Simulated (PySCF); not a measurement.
Gas-phase reaction: 4 SnH₃Cl → SnCl₄ + 3 SnH₂ + 3 H₂

Method: PySCF energies plus ideal-gas RRHO corrections (1 bar). † marks an energy on the PBE0/def2-TZVP geometry and frequencies; other levels use their own. CCSD(T) freezes the core. All species are closed-shell singlets. Sn: scalar-relativistic def2 core potential, no spin-orbit coupling. SnH₃Cl, SnH₂: computed as isolated molecules; such fragments, hydroxides, amides, oligomers or adducts are transient or little studied in the gas. CCSD(T) isn't extrapolated to the basis-set limit.

BLYP/def2-TZVP† gives ΔH°(298 K) = 178 kJ.

Problem. What do PBE/def2-SVP, CCSD(T)/def2-SVP†, HF/def2-TZVP† give?

Solution. PBE/def2-SVP: 262 kJ; CCSD(T)/def2-SVP†: 272 kJ; HF/def2-TZVP†: 295 kJ. For scale, ΔH°(298 K) is 178 kJ at this level, 287 kJ at ωB97M-V/def2-TZVP†, and runs from -19 to 369 kJ over the 18 levels computed.
